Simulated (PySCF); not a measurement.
Gas-phase reaction: W2O6 + 2 C2H4O (ethylene oxide) + 2 CH4 ⇌ 2 WO2(OH)2 + 6 CH2

Energies from PySCF, thermal terms from the rigid-rotor harmonic-oscillator model, ideal gas at 1 bar. † marks an energy on the PBE0/def2-TZVP geometry and frequencies. MP2 freezes the core. Open shells (unrestricted): CH2 (multiplicity 3); the rest are closed-shell singlets. W: scalar-relativistic def2 core potential, no spin-orbit coupling. No R ln 2 is added for the mirror-image form of WO2(OH)2. W2O6: computed as isolated molecules; such fragments, hydroxides, amides, oligomers or adducts are transient or little studied in the gas. MP2 isn't extrapolated to the basis-set limit; its ΔH°(298 K) is 1936.9 kJ in def2-SVP and 1998.6 kJ in def2-TZVPP. The harmonic model lacks anharmonicity and excited electronic states, which grow with temperature; levels with a mode under 35 cm⁻¹ are left out. Soft modes under 120 cm⁻¹ make the harmonic entropy rough for W2O6.

ΔH° and ΔS° at 298 K: BLYP/def2-TZVP† 1923 kJ, 593 J/K; M06-2X/def2-TZVP† 1928 kJ, 593 J/K; MP2/def2-SVP† 1937 kJ, 593 J/K; PBE/def2-TZVP† 2009 kJ, 593 J/K; PBE0/def2-SVP† 1949 kJ, 593 J/K.

Q: With the heat capacities included, give log10 K (1 bar) at 500, 600, 1600, 2000, 2500 K from BLYP/def2-TZVP†, M06-2X/def2-TZVP†, MP2/def2-SVP†, PBE/def2-TZVP†, PBE0/def2-SVP†.

A: 
```csv
T (K),BLYP/def2-TZVP†,M06-2X/def2-TZVP†,MP2/def2-SVP†,PBE/def2-TZVP†,PBE0/def2-SVP†
500,-169.3,-169.8,-170.7,-178.3,-172.0
600,-135.4,-135.8,-136.6,-142.9,-137.7
1600,-29.1,-29.3,-29.6,-31.9,-30.0
2000,-16.5,-16.6,-16.8,-18.7,-17.2
2500,-6.5,-6.6,-6.8,-8.3,-7.0
```
